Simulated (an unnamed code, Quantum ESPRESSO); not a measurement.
# 1T-SnTe2, 1 layer: response to a perpendicular field, part 3 of 6

How does 1T-SnTe2, 1 layer respond to a gate-like field without added charge?

Quantum ESPRESSO 7.5; plane-wave DFT, PBE, GBRV ultrasoft pseudopotentials; geometry and cross-check by the unnamed code with PAW datasets.

So far. Step 3 (SCF with pw.x: no field): The run needed 13 iterations to bring the estimated error under 1e-09 Ry. Step 4 (Electrostatic potential): The vacuum is flat to 0.1 meV/Å, so its level is well defined. Inside the slab the curve depends on the local part of the pseudopotentials; only the vacuum level has a meaning of its own.

## Step 5: Band structure: no field

A bands run reads the converged density and follows the path given under K_POINTS.

The input, f0.bands.in:

```
&control
  prefix = 'f0.bands'
  outdir = './out'
  pseudo_dir = './pseudo'
  calculation = 'bands'
  tefield = .true.
  dipfield = .true.
/
&system
  ibrav = 0
  nat = 3
  ntyp = 2
  ecutwfc = 40
  ecutrho = 200
  occupations = 'smearing'
  smearing = 'fd'
  degauss = 0.004
  edir = 3
  emaxpos = 0.97
  eopreg = 0.04
  eamp = 0.0
  nbnd = 19
/
&electrons
  conv_thr = 1e-07
  mixing_beta = 0.4
  electron_maxstep = 120
  mixing_mode = 'local-TF'
/
ATOMIC_SPECIES
  Te  127.6000  te_pbe_v1.uspp.F.UPF
  Sn  118.7100  sn_pbe_v1.4.uspp.F.UPF
CELL_PARAMETERS angstrom
  4.12985528138875 0.00000000000000 0.00000000000000
  -2.06492764069438 3.57655958763599 -0.00000000000000
  0.00000000000000 -0.00000000000000 20.00234610270000
ATOMIC_POSITIONS crystal
  Te  0.666666666667 0.333333333333 0.410803355931
  Sn  0.000000000000 -0.000000000000 0.500000079259
  Te  0.333333333333 0.666666666667 0.589196564811
K_POINTS crystal_b
4
  0.0000000000 0.0000000000 0.0000000000 14
  0.5000000000 0.0000000000 0.0000000000 14
  0.3333333333 0.3333333333 0.0000000000 14
  0.0000000000 0.0000000000 0.0000000000 1
```

Command:

```sh
cp -r out/f0.save out/f0.bands.save
cp out/f0.xml out/f0.bands.xml
OMP_NUM_THREADS=1 mpirun -n 4 pw.x -nk 4 -in f0.bands.in > f0.bands.out
```

The log of the run:

```text
[banner, memory and clock lines left out]
Program PWSCF v.7.5 starts

          URL

     Presently no symmetry can be used with electric field

     Atomic positions and unit cell read from directory:
     ./out/f0.bands.save/

     G-vector sticks info

     bravais-lattice index     =            0
     lattice parameter (alat)  =       7.8043  a.u.
     unit-cell volume          =    1993.7828 (a.u.)^3
     number of atoms/cell      =            3
     number of atomic types    =            2
     number of electrons       =        26.00
     number of Kohn-Sham states=           19
     kinetic-energy cutoff     =      40.0000  Ry
     charge density cutoff     =     200.0000  Ry
     Exchange-correlation=  SLA  PW   PBX  PBC
                           (   1   4   3   4   0   0   0)

     celldm(1)=   7.804295  celldm(2)=   0.000000  celldm(3)=   0.000000
     celldm(4)=   0.000000  celldm(5)=   0.000000  celldm(6)=   0.000000

     crystal axes: (cart. coord. in units of alat)
               a(1) = (   1.000000   0.000000   0.000000 )
               a(2) = (  -0.500000   0.866025  -0.000000 )
               a(3) = (   0.000000  -0.000000   4.843353 )

     reciprocal axes: (cart. coord. in units 2 pi/alat)
               b(1) = (  1.000000  0.577350  0.000000 )
               b(2) = ( -0.000000  1.154701  0.000000 )
               b(3) = ( -0.000000  0.000000  0.206469 )

     PseudoPot. # 1 for Te read from file:
     ./pseudo/te_pbe_v1.uspp.F.UPF
     Pseudo is Ultrasoft + core correction, Zval =  6.0
     Generated by new atomic code, or converted to UPF format
     Using radial grid of  891 points,  5 beta functions with:
                l(1) =   0
                l(2) =   0
                l(3) =   1
                l(4) =   1
                l(5) =   2
     Q(r) pseudized with  6 coefficients,  rinner =    1.800   1.800   1.800
                                                       1.800   1.800

     PseudoPot. # 2 for Sn read from file:
     ./pseudo/sn_pbe_v1.4.uspp.F.UPF
     Pseudo is Ultrasoft + core correction, Zval = 14.0
     Generated by new atomic code, or converted to UPF format
     Using radial grid of  891 points,  6 beta functions with:
                l(1) =   0
                l(2) =   0
                l(3) =   1
                l(4) =   1
                l(5) =   2
                l(6) =   2
     Q(r) pseudized with  8 coefficients,  rinner =    1.350   1.350   1.350
                                                       1.350   1.350

     atomic species   valence    mass     pseudopotential
     Te                6.00   127.60000     Te( 1.00)
     Sn               14.00   118.71000     Sn( 1.00)

     No symmetry found

   Cartesian axes

     site n.     atom                  positions (alat units)
         1        Te     tau(   1) = (   0.5000000   0.2886751   1.9896656  )
         2        Sn     tau(   2) = (   0.0000000   0.0000000   2.4216768  )
         3        Te     tau(   3) = (  -0.0000000   0.5773503   2.8536868  )

     number of k points=    43  Fermi-Dirac smearing, width (Ry)=  0.0040
                       cart. coord. in units 2pi/alat
        k(    1) = (   0.0000000   0.0000000   0.0000000), wk =   0.0465116
        k(    2) = (   0.0357143   0.0206197   0.0000000), wk =   0.0465116
        k(    3) = (   0.0714286   0.0412393   0.0000000), wk =   0.0465116
        k(    4) = (   0.1071429   0.0618590   0.0000000), wk =   0.0465116
        k(    5) = (   0.1428571   0.0824786   0.0000000), wk =   0.0465116
        k(    6) = (   0.1785714   0.1030983   0.0000000), wk =   0.0465116
        k(    7) = (   0.2142857   0.1237179   0.0000000), wk =   0.0465116
        k(    8) = (   0.2500000   0.1443376   0.0000000), wk =   0.0465116
        k(    9) = (   0.2857143   0.1649572   0.0000000), wk =   0.0465116
        k(   10) = (   0.3214286   0.1855769   0.0000000), wk =   0.0465116
        k(   11) = (   0.3571429   0.2061965   0.0000000), wk =   0.0465116
        k(   12) = (   0.3928571   0.2268162   0.0000000), wk =   0.0465116
        k(   13) = (   0.4285714   0.2474358   0.0000000), wk =   0.0465116
        k(   14) = (   0.4642857   0.2680555   0.0000000), wk =   0.0465116
        k(   15) = (   0.5000000   0.2886751   0.0000000), wk =   0.0465116
        k(   16) = (   0.4880952   0.3092948   0.0000000), wk =   0.0465116
        k(   17) = (   0.4761905   0.3299144   0.0000000), wk =   0.0465116
        k(   18) = (   0.4642857   0.3505341   0.0000000), wk =   0.0465116
        k(   19) = (   0.4523810   0.3711537   0.0000000), wk =   0.0465116
        k(   20) = (   0.4404762   0.3917734   0.0000000), wk =   0.0465116
        k(   21) = (   0.4285714   0.4123930   0.0000000), wk =   0.0465116
        k(   22) = (   0.4166667   0.4330127   0.0000000), wk =   0.0465116
        k(   23) = (   0.4047619   0.4536324   0.0000000), wk =   0.0465116
        k(   24) = (   0.3928571   0.4742520   0.0000000), wk =   0.0465116
        k(   25) = (   0.3809524   0.4948717   0.0000000), wk =   0.0465116
        k(   26) = (   0.3690476   0.5154913   0.0000000), wk =   0.0465116
        k(   27) = (   0.3571429   0.5361110   0.0000000), wk =   0.0465116
        k(   28) = (   0.3452381   0.5567306   0.0000000), wk =   0.0465116
        k(   29) = (   0.3333333   0.5773503   0.0000000), wk =   0.0465116
        k(   30) = (   0.3095238   0.5361110   0.0000000), wk =   0.0465116
        k(   31) = (   0.2857143   0.4948717   0.0000000), wk =   0.0465116
        k(   32) = (   0.2619048   0.4536324   0.0000000), wk =   0.0465116
        k(   33) = (   0.2380952   0.4123930   0.0000000), wk =   0.0465116
        k(   34) = (   0.2142857   0.3711537   0.0000000), wk =   0.0465116
        k(   35) = (   0.1904762   0.3299144   0.0000000), wk =   0.0465116
        k(   36) = (   0.1666667   0.2886751   0.0000000), wk =   0.0465116
        k(   37) = (   0.1428571   0.2474358   0.0000000), wk =   0.0465116
        k(   38) = (   0.1190476   0.2061965   0.0000000), wk =   0.0465116
        k(   39) = (   0.0952381   0.1649572   0.0000000), wk =   0.0465116
        k(   40) = (   0.0714286   0.1237179   0.0000000), wk =   0.0465116
        k(   41) = (   0.0476190   0.0824786   0.0000000), wk =   0.0465116
        k(   42) = (   0.0238095   0.0412393   0.0000000), wk =   0.0465116
        k(   43) = (   0.0000000   0.0000000   0.0000000), wk =   0.0465116

     Dense  grid:    95457 G-vectors     FFT dimensions: (  36,  36, 180)

     Smooth grid:    68277 G-vectors     FFT dimensions: (  32,  32, 160)

     The potential is recalculated from file :
     ./out/f0.bands.save/charge-density

     negative rho (up, down):  5.889E-05 0.000E+00

[...]
k = 0.3571 0.2062 0.0000 (  8510 PWs)   bands (ev):

   -22.7798 -22.7559 -22.7469 -22.7349 -22.7278 -12.3172 -11.5459  -7.8969
    -5.1182  -3.7574  -3.2428  -2.2687  -1.5993  -1.1461   2.0005   2.5954
     2.9540   3.4578   4.5783

          k = 0.3929 0.2268 0.0000 (  8504 PWs)   bands (ev):

   -22.7813 -22.7553 -22.7475 -22.7340 -22.7266 -12.1439 -11.5137  -8.0796
    -5.2981  -3.7843  -3.3316  -2.2697  -1.6459  -1.2997   1.9484   2.5376
     2.9683   3.3092   4.8195

          k = 0.4286 0.2474 0.0000 (  8506 PWs)   bands (ev):

   -22.7824 -22.7549 -22.7480 -22.7333 -22.7258 -11.9825 -11.5114  -8.2294
    -5.4347  -3.7769  -3.3960  -2.2976  -1.6808  -1.3974   1.8910   2.5307
     2.9731   3.1582   5.1073

          k = 0.4643 0.2681 0.0000 (  8540 PWs)   bands (ev):

   -22.7831 -22.7547 -22.7483 -22.7328 -22.7253 -11.8510 -11.5367  -8.3276
    -5.5204  -3.7586  -3.4349  -2.3324  -1.7023  -1.4467   1.8484   2.5545
     2.9738   3.0364   5.4301

          k = 0.5000 0.2887 0.0000 (  8554 PWs)   bands (ev):

   -22.7834 -22.7547 -22.7484 -22.7327 -22.7251 -11.7918 -11.5591  -8.3618
    -5.5497  -3.7497  -3.4479  -2.3480  -1.7096  -1.4611   1.8329   2.5717
     2.9737   2.9860   5.7208

          k = 0.4881 0.3093 0.0000 (  8550 PWs)   bands (ev):

   -22.7833 -22.7548 -22.7484 -22.7327 -22.7251 -11.7894 -11.5573  -8.3631
    -5.5454  -3.7516  -3.4797  -2.3464  -1.7331  -1.4302   1.8670   2.5749
     2.9368   3.0196   5.7257

          k = 0.4762 0.3299 0.0000 (  8540 PWs)   bands (ev):

   -22.7829 -22.7551 -22.7482 -22.7329 -22.7251 -11.7825 -11.5519  -8.3672
    -5.5325  -3.7579  -3.5677  -2.3416  -1.7997  -1.3455   1.9651   2.5845
     2.8781   3.0716   5.7402

          k = 0.4643 0.3505 0.0000 (  8526 PWs)   bands (ev):

   -22.7824 -22.7556 -22.7479 -22.7331 -22.7252 -11.7712 -11.5433  -8.3740
    -5.5110  -3.7700  -3.6953  -2.3340  -1.8987  -1.2253   2.1160   2.6009
     2.8017   3.1472   5.7642

          k = 0.4524 0.3712 0.0000 (  8512 PWs)   bands (ev):

   -22.7817 -22.7563 -22.7475 -22.7335 -22.7252 -11.7556 -11.5317  -8.3840
    -5.4809  -3.8451  -3.7904  -2.3242  -2.0166  -1.0899   2.3034   2.6257
     2.7148   3.2513   5.7973

          k = 0.4405 0.3918 0.0000 (  8526 PWs)   bands (ev):

   -22.7808 -22.7571 -22.7470 -22.7339 -22.7253 -11.7360 -11.5177  -8.3971
    -5.4425  -4.0031  -3.8222  -2.3128  -2.1393  -0.9566   2.4997   2.6273
     2.6707   3.3873   5.8382

          k = 0.4286 0.4124 0.0000 (  8544 PWs)   bands (ev):

   -22.7798 -22.7581 -22.7464 -22.7344 -22.7254 -11.7128 -11.5020  -8.4136
    -5.3957  -4.1592  -3.8691  -2.3007  -2.2539  -0.8384   2.5490   2.6231
     2.8009   3.5573   5.8838

          k = 0.4167 0.4330 0.0000 (  8550 PWs)   bands (ev):

   -22.7786 -22.7593 -22.7457 -22.7350 -22.7254 -11.6865 -11.4857  -8.4334
    -5.3408  -4.3063  -3.9342  -2.3504  -2.2893  -0.7444   2.4876   2.6712
     3.0011   3.7628   5.9217

          k = 0.4048 0.4536 0.0000 (  8556 PWs)   bands (ev):

   -22.7773 -22.7606 -22.7450 -22.7356 -22.7255 -11.6576 -11.4698  -8.4560
    -5.2780  -4.4392  -4.0185  -2.4222  -2.2801  -0.6786   2.4482   2.7050
     3.1911   4.0036   5.9112

          k = 0.3929 0.4743 0.0000 (  8550 PWs)   bands (ev):

   -22.7760 -22.7619 -22.7441 -22.7363 -22.7256 -11.6268 -11.4557  -8.4806
    -5.2076  -4.5545  -4.1201  -2.4670  -2.2750  -0.6407   2.4330   2.7325
     3.3440   4.2779   5.8739

          k = 0.3810 0.4949 0.0000 (  8544 PWs)   bands (ev):

   -22.7746 -22.7633 -22.7433 -22.7370 -22.7257 -11.5948 -11.4451  -8.5059
    -5.1301  -4.6500  -4.2345  -2.4861  -2.2761  -0.6262   2.4413   2.7516
     3.4474   4.5814   5.8725

          k = 0.3690 0.5155 0.0000 (  8564 PWs)   bands (ev):

   -22.7732 -22.7647 -22.7424 -22.7377 -22.7258 -11.5624 -11.4396  -8.5300
    -5.0462  -4.7244  -4.3553  -2.4828  -2.2858  -0.6280   2.4705   2.7576
     3.5021   4.9055   5.9185

          k = 0.3571 0.5361 0.0000 (  8564 PWs)   bands (ev):

   -22.7717 -22.7662 -22.7415 -22.7385 -22.7258 -11.5305 -11.4411  -8.5505
    -4.9579  -4.7775  -4.4748  -2.4616  -2.3059  -0.6377   2.5168   2.7444
     3.5211   5.2320   5.9998

          k = 0.3452 0.5567 0.0000 (  8566 PWs)   bands (ev):

   -22.7703 -22.7676 -22.7407 -22.7392 -22.7258 -11.5001 -11.4514  -8.5648
    -4.8719  -4.8097  -4.5814  -2.4265  -2.3377  -0.6476   2.5764   2.7074
     3.5228   5.5084   6.0689

          k = 0.3333 0.5774 0.0000 (  8526 PWs)   bands (ev):

   -22.7690 -22.7690 -22.7400 -22.7400 -22.7259 -11.4722 -11.4721  -8.5701
    -4.8222  -4.8222  -4.6365  -2.3813  -2.3813  -0.6519   2.6457   2.6457
     3.5216   5.6144   6.1163

          k = 0.3095 0.5361 0.0000 (  8556 PWs)   bands (ev):

   -22.7715 -22.7664 -22.7413 -22.7387 -22.7258 -11.5491 -11.4275  -8.5447
    -4.9343  -4.7953  -4.4778  -2.4968  -2.2732  -0.6307   2.4696   2.7997
     3.5275   5.4382   5.7805

          k = 0.2857 0.4949 0.0000 (  8538 PWs)   bands (ev):

   -22.7735 -22.7642 -22.7425 -22.7379 -22.7258 -11.6741 -11.4038  -8.4627
    -5.0416  -4.7146  -4.2330  -2.6258  -2.1599  -0.5676   2.2772   2.9527
     3.5265   5.1902   5.3638

          k = 0.2619 0.4536 0.0000 (  8530 PWs)   bands (ev):

   -22.7749 -22.7624 -22.7434 -22.7376 -22.7259 -11.8398 -11.4062  -8.3243
    -5.0710  -4.6024  -3.9673  -2.7299  -2.0605  -0.4744   2.1207   3.0753
     3.4897   4.9768   4.9827

          k = 0.2381 0.4124 0.0000 (  8530 PWs)   bands (ev):

   -22.7756 -22.7610 -22.7441 -22.7376 -22.7263 -12.0330 -11.4364  -8.1407
    -5.0117  -4.4823  -3.6922  -2.7706  -1.9896  -0.3670   2.0294   3.1342
     3.4078   4.6398   4.8427

          k = 0.2143 0.3712 0.0000 (  8530 PWs)   bands (ev):

   -22.7757 -22.7601 -22.7443 -22.7378 -22.7271 -12.2394 -11.4925  -7.9295
    -4.8625  -4.3693  -3.4187  -2.7198  -1.9540  -0.2587   2.0112   3.1034
     3.2935   4.3607   4.7672

          k = 0.1905 0.3299 0.0000 (  8504 PWs)   bands (ev):

   -22.7751 -22.7597 -22.7443 -22.7381 -22.7284 -12.4465 -11.5690  -7.7118
    -4.6278  -4.2572  -3.1612  -2.5741  -1.9478  -0.1574   2.0499   2.9822
     3.1737   4.1419   4.6196

          k = 0.1667 0.2887 0.0000 (  8494 PWs)   bands (ev):

   -22.7741 -22.7598 -22.7439 -22.7384 -22.7300 -12.6446 -11.6588  -7.5099
    -4.3161  -4.1180  -2.9401  -2.3556  -1.9513  -0.0648   2.1039   2.7935
     3.0822   3.9777   4.3996

          k = 0.1429 0.2474 0.0000 (  8496 PWs)   bands (ev):

   -22.7728 -22.7605 -22.7432 -22.7386 -22.7318 -12.8264 -11.7539  -7.3427
    -3.9380  -3.9195  -2.7823  -2.0997  -1.9340   0.0221   2.1201   2.5639
     3.0366   3.8497   4.1677

          k = 0.1190 0.2062 0.0000 (  8484 PWs)   bands (ev):

   -22.7713 -22.7616 -22.7423 -22.7387 -22.7336 -12.9868 -11.8467  -7.2204
    -3.6421  -3.5069  -2.7057  -1.8725  -1.8440   0.1040   2.0762   2.3164
     2.9871   3.7355   3.9384

          k = 0.0952 0.1650 0.0000 (  8480 PWs)   bands (ev):

   -22.7698 -22.7629 -22.7413 -22.7388 -22.7353 -13.1219 -11.9310  -7.1417
    -3.2849  -3.0412  -2.6951  -1.7750  -1.6217   0.1625   1.9904   2.0826
     2.8208   3.6389   3.7218

          k = 0.0714 0.1237 0.0000 (  8477 PWs)   bands (ev):

   -22.7685 -22.7643 -22.7404 -22.7388 -22.7366 -13.2293 -12.0016  -7.0973
    -2.8640  -2.7264  -2.5589  -1.6654  -1.4547   0.1400   1.8761   1.9217
     2.5088   3.5284   3.5703

          k = 0.0476 0.0825 0.0000 (  8499 PWs)   bands (ev):

   -22.7675 -22.7655 -22.7396 -22.7389 -22.7376 -13.3072 -12.0547  -7.0756
    -2.7530  -2.4112  -2.1356  -1.5483  -1.3506  -0.0250   1.7002   1.8894
     2.1897   3.3713   3.5200

          k = 0.0238 0.0412 0.0000 (  8511 PWs)   bands (ev):

   -22.7668 -22.7663 -22.7391 -22.7389 -22.7382 -13.3543 -12.0876  -7.0666
    -2.7753  -1.9912  -1.8601  -1.4052  -1.3104  -0.2824   1.4500   1.9462
     2.0251   3.2646   3.4870

          k = 0.0000 0.0000 0.0000 (  8531 PWs)   bands (ev):

   -22.7666 -22.7666 -22.7389 -22.7389 -22.7384 -13.3701 -12.0987  -7.0643
    -2.7835  -1.7804  -1.7804  -1.3182  -1.3182  -0.4256   1.3220   1.9838
     1.9838   3.2256   3.4754

     XML data file, pseudopotentials, collected wavefunctions

[key lines of the parts left out:]
Dipole field         -0.0000 Ry au,
```

Read from the output:

```
valence top, on the run's zero : -1.258 eV
```

Band numbers count within the set of bands kept for display. Electronic bands along the path, in eV, zero at the Fermi level; # counts the bands kept:

| point | #3 | #4 | #5 | #6 | #7 | #8 | #9 | #10 |
| --- | --- | --- | --- | --- | --- | --- | --- | --- |
| Γ | -0.49 | -0.49 | -0.02 | -0.02 | 0.87 | 2.62 | 3.28 | 3.28 |
| halfway | -2.02 | -1.55 | -1.11 | -0.12 | 0.84 | 3.25 | 4.07 | 4.26 |
| M | -2.46 | -2.15 | -1.05 | -0.42 | -0.17 | 3.13 | 3.87 | 4.27 |
| halfway | -3.01 | -2.64 | -1.06 | -1.00 | 0.55 | 3.78 | 3.96 | 4.29 |
| K | -3.53 | -3.34 | -1.09 | -1.09 | 0.64 | 3.94 | 3.94 | 4.81 |
| halfway | -2.82 | -1.65 | -1.06 | -0.66 | 1.23 | 3.40 | 4.09 | 4.38 |
| Γ | -0.49 | -0.49 | -0.02 | -0.02 | 0.87 | 2.62 | 3.28 | 3.28 |

By band count these two levels touch or overlap: there is no gap, and they are no band edges.

## Step 6: Self-consistent run: field 0.1 V/Å

eamp is the field in Hartree atomic units (1 a.u. = 51.42 V/Å). With dipfield on, it is the field in the vacuum beside an isolated sheet. The run starts from the density of the one before.

The input, f1.in:

```
&control
  prefix = 'f1'
  outdir = './out'
  pseudo_dir = './pseudo'
  calculation = 'scf'
  tprnfor = .true.
  tefield = .true.
  dipfield = .true.
/
&system
  ibrav = 0
  nat = 3
  ntyp = 2
  ecutwfc = 40
  ecutrho = 200
  occupations = 'smearing'
  smearing = 'fd'
  degauss = 0.004
  edir = 3
  emaxpos = 0.97
  eopreg = 0.04
  eamp = 0.00194469
/
&electrons
  conv_thr = 1e-09
  mixing_beta = 0.4
  electron_maxstep = 120
  mixing_mode = 'plain'
  startingpot = 'file'
/
ATOMIC_SPECIES
  Te  127.6000  te_pbe_v1.uspp.F.UPF
  Sn  118.7100  sn_pbe_v1.4.uspp.F.UPF
CELL_PARAMETERS angstrom
  4.12985528138875 0.00000000000000 0.00000000000000
  -2.06492764069438 3.57655958763599 -0.00000000000000
  0.00000000000000 -0.00000000000000 20.00234610270000
ATOMIC_POSITIONS crystal
  Te  0.666666666667 0.333333333333 0.410803355931
  Sn  0.000000000000 -0.000000000000 0.500000079259
  Te  0.333333333333 0.666666666667 0.589196564811
K_POINTS automatic
  12 12 1 0 0 0
```

Command:

```sh
cp -r out/f0.save out/f1.save
OMP_NUM_THREADS=1 mpirun -n 4 pw.x -nk 4 -in f1.in > f1.out
```

The log of the run:

```text
[banner, memory and clock lines left out]
Program PWSCF v.7.5 starts
[...]
number of electrons       =        26.00
     number of Kohn-Sham states=           17
     kinetic-energy cutoff     =      40.0000  Ry
     charge density cutoff     =     200.0000  Ry
[...]
number of k points=    74  Fermi-Dirac smearing, width (Ry)=  0.0040
[...]
Dense  grid:    95457 G-vectors     FFT dimensions: (  36,  36, 180)
[...]
The initial density is read from file :
[...]
negative rho (up, down):  5.889E-05 0.000E+00
[...]
Starting wfcs are   17 randomized atomic wfcs
[...]
negative rho (up, down):  5.851E-05 0.000E+00
[...]
estimated scf accuracy    <       0.02673958 Ry
[...]
negative rho (up, down):  5.833E-05 0.000E+00
[...]
estimated scf accuracy    <       0.52795112 Ry
[...]
negative rho (up, down):  5.835E-05 0.000E+00
[...]
estimated scf accuracy    <       0.00013812 Ry
[...]
negative rho (up, down):  5.846E-05 0.000E+00
[...]
estimated scf accuracy    <       0.00003131 Ry
[...]
negative rho (up, down):  5.868E-05 0.000E+00
[...]
estimated scf accuracy    <       0.00000268 Ry
[...]
negative rho (up, down):  5.874E-05 0.000E+00
[...]
estimated scf accuracy    <       0.00000027 Ry
[...]
negative rho (up, down):  5.878E-05 0.000E+00
[...]
estimated scf accuracy    <       0.00000011 Ry
[...]
negative rho (up, down):  5.882E-05 0.000E+00
[...]
estimated scf accuracy    <       0.00000006 Ry
[...]
negative rho (up, down):  5.882E-05 0.000E+00
[...]
estimated scf accuracy    <          7.2E-09 Ry
[...]
negative rho (up, down):  5.881E-05 0.000E+00
[...]
Computed dipole along edir(3) :
        Dipole                0.0948 Ry au,          0.2410 Debye
        Dipole field          0.0006 Ry au,
        E field amplitude [Ha a.u.]:  1.9447E-03
        Potential amp.        0.0978 Ry
        Total length         36.2870 bohr
[...]
the Fermi energy is    -1.2801 ev
!    total energy              =    -212.25379553 Ry
     estimated scf accuracy    <          4.5E-10 Ry
     smearing contrib. (-TS)   =      -0.00102758 Ry
     internal energy E=F+TS    =    -212.25276795 Ry
[...]
one-electron contribution =    -668.25645367 Ry
     hartree contribution      =     340.81146169 Ry
     xc contribution           =     -71.82842653 Ry
     ewald contribution        =     187.02096269 Ry
     electric field correction =      -0.00031212 Ry
     convergence has been achieved in  10 iterations
     negative rho (up, down):  5.881E-05 0.000E+00
[...]
Total force =     0.000881     Total SCF correction =     0.000034
[...]
```

This step gave:

- free energy: -2887.8600 eV
- energy at zero smearing: -2887.8530 eV
- Fermi energy: -1.280 eV
- dipole along the normal: 0.05017 e·Å
- valence top, on the run's zero: -1.251 eV
- conduction bottom, on the run's zero: -1.448 eV

By band count these two levels touch or overlap: there is no gap, and they are no band edges.

The dipole goes from -0.0000 to 0.0502 e Å, 0.5017 e Å per V/Å.

(Part 3 of 6 ends here.)

[Logs are printed without paths, hosts, clocks, repeated set-up lines and the standing remarks that a program may print on its own settings, such as how far it seeks lower states.]

[Hosts, paths, dates, database ids (printed as entryN), source tags and the programs' standing remarks are cut or masked in the printed files.]

[Maps of the electrostatic potential energy from the unnamed code leave out the sawtooth potential of an applied field or a dipole correction, so their vacuum need not be flat; planar profiles and work functions include it.]
